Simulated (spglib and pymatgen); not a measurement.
Space group Pm-3m (No. 221); a = b = c = 4.1786 Å, α = β = γ = 90.00°

```tsv
atom	site	symmetry	x	y	z
Nd	1a	m-3m	0.0000	0.0000	0.0000
Pt	3c	4/mm.m	0.0000	0.5000	0.5000
```

In a 2×2×2 supercell of the conventional cell, repeated periodically, the Nd atom at (0.0000, 0.0000, 0.0000) of the first cell is removed; no atom relaxes.

Question: Which space group has the crystal after this change?

Answer: Cubic, point group m-3m (order 48, from 48), Pearson symbol cP31. (No energy is implied.) Sites in one of the equivalent settings:

Space group Pm-3m (No. 221); a = 8.3571 Å, b = 8.3571 Å, c = 8.3571 Å, α = 90.00°, β = 90.00°, γ = 90.00°

| atom | site | symmetry | x | y | z |
|---|---|---|---|---|---|
| Nd | 3d | 4/mm.m | 0.0000 | 0.0000 | 0.5000 |
| Nd | 3c | 4/mm.m | 0.0000 | 0.5000 | 0.5000 |
| Nd | 1b | m-3m | 0.5000 | 0.5000 | 0.5000 |
| Pt | 12i | m.m2 | 0.0000 | 0.2500 | 0.2500 |
| Pt | 12j | m.m2 | 0.2500 | 0.2500 | 0.5000 |

The structure is the DFT-relaxed one (GGA, GGA+U or r2SCAN) of Materials Project entry mp-569120. By spglib and pymatgen, symprec 0.01 Å.
